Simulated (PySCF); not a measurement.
Gas-phase reaction: 2 ClF + Si₃O₃ = SiOF₂ + 2 SiCl + O₂

Method: PySCF energies plus ideal-gas RRHO corrections (1 bar). † marks an energy on the PBE0/def2-TZVP geometry and frequencies; other levels use their own. MP2 freezes the core. 6-31G* has spherical d functions here. Open shells (unrestricted): SiCl (multiplicity 2, electronic degeneracy 4), O₂ (multiplicity 3); the rest are closed-shell singlets. Spin-orbit splitting is ignored; it lowers the true energy and changes the entropy of SiCl. B3LYP is the form with VWN-RPA correlation. Si₃O₃, SiOF₂: computed as isolated molecules; such fragments, hydroxides, amides, oligomers or adducts are transient or little studied in the gas. MP2 isn't extrapolated to the basis-set limit; its ΔH°(298 K) is 170.1 kJ in def2-SVP and 237.5 kJ in def2-TZVPP. The harmonic model lacks anharmonicity and excited electronic states, which grow with temperature; levels with a mode under 35 cm⁻¹ are left out. Soft modes under 120 cm⁻¹ make the harmonic entropy rough for Si₃O₃.

ΔH° and ΔS° at 298 K: B3LYP/6-31G* 186 kJ, 195 J/K; B3LYP/def2-TZVP† 223 kJ, 194 J/K; HF/6-31G* 52 kJ, 201 J/K; HF/def2-TZVP† 77 kJ, 194 J/K; M06-2X/def2-TZVP† 283 kJ, 194 J/K; MP2/def2-SVP† 170 kJ, 194 J/K.

Question: With the heat capacities included, give log10 K (1 bar) at 500, 600, 1400, 1600, 2000 K from B3LYP/6-31G*, B3LYP/def2-TZVP†, HF/6-31G*, HF/def2-TZVP†, M06-2X/def2-TZVP†, MP2/def2-SVP†.

Answer: 
| T (K) | B3LYP/6-31G* | B3LYP/def2-TZVP† | HF/6-31G* | HF/def2-TZVP† | M06-2X/def2-TZVP† | MP2/def2-SVP† |
|---|---|---|---|---|---|---|
| 500 | -9.3 | -13.2 | 5.0 | 2.1 | -19.5 | -7.7 |
| 600 | -6.1 | -9.4 | 5.9 | 3.4 | -14.6 | -4.8 |
| 1400 | 2.8 | 1.4 | 8.2 | 6.8 | -0.9 | 3.4 |
| 1600 | 3.6 | 2.3 | 8.3 | 7.1 | 0.4 | 4.1 |
| 2000 | 4.7 | 3.7 | 8.5 | 7.5 | 2.1 | 5.1 |
